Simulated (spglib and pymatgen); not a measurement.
DyGa structure problem

Data:

```yaml
crystal:
  lattice:
    - [2.16209, -5.40737, 0.00000]
    - [2.16209, 5.40737, 0.00000]
    - [0.00000, 0.00000, 4.04087]
  atoms:
    - { symbol: Dy, position: [0.13888, 0.86112, 0.75000] }
    - { symbol: Dy, position: [0.86112, 0.13888, 0.25000] }
    - { symbol: Ga, position: [0.42498, 0.57502, 0.75000] }
    - { symbol: Ga, position: [0.57502, 0.42498, 0.25000] }
```

Find the space group, the conventional cell and the occupied Wyckoff positions.

Orthorhombic, point group mmm, Pearson symbol oS8; the primitive cell holds 4 atoms. Sites, in one of the equivalent choices of origin:

Space group Cmcm (No. 63); a = 4.3242 Å, b = 10.8147 Å, c = 4.0409 Å, α = β = γ = 90.00°

```
atom  site  symmetry       x       y       z
----  ----  --------  ------  ------  ------
Dy      4c       m2m  0.0000  0.1389  0.7500
Ga      4c       m2m  0.0000  0.5750  0.2500
```

The structure is the DFT-relaxed one (GGA, GGA+U or r2SCAN) of Materials Project entry mp-30604. By spglib and pymatgen, symprec 0.01 Å.
